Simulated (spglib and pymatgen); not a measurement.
```cif
data_Ba2Lu4O20Si6
_chemical_formula_sum 'Ba2 Lu4 Si6 O20'
_space_group_name_H-M_alt 'P21/m'
_space_group_IT_number 11
_space_group_name_Hall '-P 2yb'
_cell_length_a 5.39914
_cell_length_b 12.20606
_cell_length_c 6.81328
_cell_angle_alpha 90.000
_cell_angle_beta 106.294
_cell_angle_gamma 90.000
loop_
_atom_site_label
_atom_site_type_symbol
_atom_site_symmetry_multiplicity
_atom_site_Wyckoff_symbol
_atom_site_fract_x
_atom_site_fract_y
_atom_site_fract_z
_atom_site_occupancy
Ba1 Ba 2 e 0.23830 0.25000 0.98260 1
Lu1 Lu 4 f 0.84330 0.09990 0.31990 1
Si1 Si 2 e 0.41960 0.25000 0.51420 1
Si2 Si 4 f 0.30330 0.55980 0.21020 1
O1 O 2 e 0.63600 0.25000 0.38850 1
O2 O 2 e 0.12230 0.25000 0.37050 1
O3 O 4 f 0.45410 0.14330 0.66770 1
O4 O 4 f 0.44470 0.05540 0.19510 1
O5 O 4 f 0.84000 0.12030 0.00460 1
O6 O 4 f 0.09900 0.54860 0.35150 1
```

### Question
Compute the powder pattern for Cu Kα radiation (λ = 1.54184 Å).

### Answer
Simulated powder pattern, Cu Kα, λ = 1.54184 Å (kinematic, ideal powder, no thermal factors, no anomalous dispersion; the 30 strongest lines at most, above 1 %, up to 2θ = 90°):

```csv
2θ (°),I/Imax (%),hkl
15.37,34,(011)
17.11,11,(100)
18.63,30,(-1 0 1)
19.90,11,(021)
25.79,26,(031)
25.80,38,(111)
27.88,100,(130)+(-1 0 2)
28.26,13,(012)
28.84,45,(-1 1 2)
28.86,11,(-1 3 1)
31.03,24,(022)
32.38,8.1,(041)
33.43,20,(-2 0 1)
34.92,17,(-1 4 1)
35.41,8.4,(210)
36.37,8.6,(102)
40.43,14,(042)
41.31,19,(230)
41.42,16,(003)
43.62,9.9,(221)
44.54,15,(060)
46.14,11,(-1 3 3)
48.48,14,(-2 4 2)
51.09,13,(241)
51.75,9.8,(-2 3 3)
54.92,12,(133)
55.87,17,(-3 3 1)
58.80,8.4,(-1 3 4)+(162)
58.85,8.0,(171)
60.46,8.6,(-1 7 2)
```

Structure: Materials Project mp-1194557, relaxed with DFT. By spglib and pymatgen, symprec 0.01 Å.
